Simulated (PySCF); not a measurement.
Gas-phase reaction: CH3I + C2H2 (acetylene) = HI + C3H4 (allene)

Method: PySCF energies (xtb for GFN2) plus ideal-gas RRHO corrections (1 bar). † marks an energy on the PBE0/def2-TZVP geometry and frequencies; other levels use their own. MP2 freezes the core. All species are closed-shell singlets. B3LYP is the form with VWN-RPA correlation. I: scalar-relativistic def2 core potential, no spin-orbit coupling. MP2 isn't extrapolated to the basis-set limit; its ΔH°(298 K) is -31.8 kJ in def2-SVP and -15.7 kJ in def2-TZVPP. The harmonic model lacks anharmonicity and excited electronic states, which grow with temperature; levels with a mode under 35 cm⁻¹ are left out.

```tsv
level	ΔE electronic, kJ	ΔH°(298 K), kJ	ΔS°(298 K), J/K	ΔG°(1000 K), kJ
B3LYP/def2-TZVP†	-41	-49	-5	-44
BLYP/def2-TZVP†	-43	-50	-5	-46
GFN2-xTB	-52	-61	-5	-57
M06-2X/def2-TZVP†	-26	-34	-5	-29
MP2/def2-SVP†	-24	-32	-5	-27
PBE0/def2-SVP†	-57	-65	-5	-60
PBE0/def2-TZVP	-44	-51	-5	-47
r2SCAN/def2-TZVP†	-44	-52	-5	-47
LDA/def2-TZVP†	-63	-70	-5	-66
ωB97M-V/def2-TZVP†	-32	-40	-5	-35
ωB97X-V/def2-TZVP†	-32	-40	-5	-35
```
ΔH° is lowest at LDA/def2-TZVP† and highest at MP2/def2-SVP†. No reference value is set beside these.
